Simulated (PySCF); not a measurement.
Gas-phase reaction: 2 SnCl3 + SnHCl = 2 SnCl2 + SnHCl3

Energies from PySCF, thermal terms from the rigid-rotor harmonic-oscillator model, ideal gas at 1 bar. † marks an energy on the PBE0/def2-TZVP geometry and frequencies. MP2 and CCSD(T) freeze the core. Open shells (unrestricted): SnCl3 (multiplicity 2); the rest are closed-shell singlets. Sn: scalar-relativistic def2 core potential, no spin-orbit coupling. SnCl3, SnHCl, SnHCl3: computed as isolated molecules; such fragments, hydroxides, amides, oligomers or adducts are transient or little studied in the gas. MP2 isn't extrapolated to the basis-set limit. CCSD(T) isn't extrapolated to the basis-set limit.

| level | ΔH°(298 K), kJ |
|---|---|
| CCSD(T)/def2-SVP† | -233 |
| M06-2X/def2-TZVP† | [?] |
| MP2/def2-SVP† | -234 |
| MP2/def2-TZVPP† | -270 |
| PBE0/def2-QZVP† | -233 |
| PBE0/def2-SVP† | [?] |
| LDA/def2-TZVP† | [?] |
| ωB97M-V/def2-TZVP† | -244 |
| ωB97X-V/def2-TZVP† | [?] |

### Question
What belongs in the gaps?

### Answer

- M06-2X/def2-TZVP†, ΔH°(298 K), kJ: -215
- PBE0/def2-SVP†, ΔH°(298 K), kJ: -230
- LDA/def2-TZVP†, ΔH°(298 K), kJ: -241
- ωB97X-V/def2-TZVP†, ΔH°(298 K), kJ: -250
